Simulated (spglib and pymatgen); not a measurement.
**CsVTeO6: one structure**

Input:

```yaml
crystal:
  lattice:
    - [-3.55918, 3.63692, 5.09133]
    - [3.55918, -3.63692, 5.09133]
    - [3.55918, 3.63692, -5.09133]
  atoms:
    - { symbol: Cs, position: [0.87042, 0.62042, 0.25000] }
    - { symbol: Cs, position: [0.12958, 0.37958, 0.75000] }
    - { symbol: V, position: [0.50000, 0.00000, 0.00000] }
    - { symbol: V, position: [0.50000, 0.50000, 0.50000] }
    - { symbol: Te, position: [0.50000, 0.00000, 0.50000] }
    - { symbol: Te, position: [0.00000, 0.00000, 0.00000] }
    - { symbol: O, position: [0.82783, 0.07783, 0.75000] }
    - { symbol: O, position: [0.17217, 0.92217, 0.25000] }
    - { symbol: O, position: [0.44942, 0.69942, 0.75000] }
    - { symbol: O, position: [0.55058, 0.30058, 0.25000] }
    - { symbol: O, position: [0.81498, 0.67990, 0.74190] }
    - { symbol: O, position: [0.18502, 0.32010, 0.25810] }
    - { symbol: O, position: [0.43800, 0.07308, 0.75810] }
    - { symbol: O, position: [0.56200, 0.92692, 0.24190] }
    - { symbol: O, position: [0.18502, 0.92692, 0.86492] }
    - { symbol: O, position: [0.81498, 0.07308, 0.13508] }
    - { symbol: O, position: [0.56200, 0.32010, 0.63508] }
    - { symbol: O, position: [0.43800, 0.67990, 0.36492] }
```

### Question
Find the space group, the conventional cell and the occupied Wyckoff positions.

### Answer
Orthorhombic, point group mmm, Pearson symbol oI36; the primitive cell holds 18 atoms. Sites, in one of the equivalent choices of origin:

Space group Imma (No. 74); a = 7.1184 Å, b = 7.2738 Å, c = 10.1827 Å, α = 90.00°, β = 90.00°, γ = 90.00°

```
atom  site  symmetry       x       y       z
----  ----  --------  ------  ------  ------
Cs      4e       mm2  0.0000  0.2500  0.3796
V       4d     .2/m.  0.2500  0.2500  0.7500
Te      4a     2/m..  0.0000  0.0000  0.0000
O       4e       mm2  0.0000  0.2500  0.0778
O       4e       mm2  0.0000  0.2500  0.6994
O      16j         1  0.1966  0.5615  0.1235
```

The structure is the DFT-relaxed one (GGA, GGA+U or r2SCAN) of Materials Project entry mp-1225864. Analysis: spglib and pymatgen, 0.01 Å.
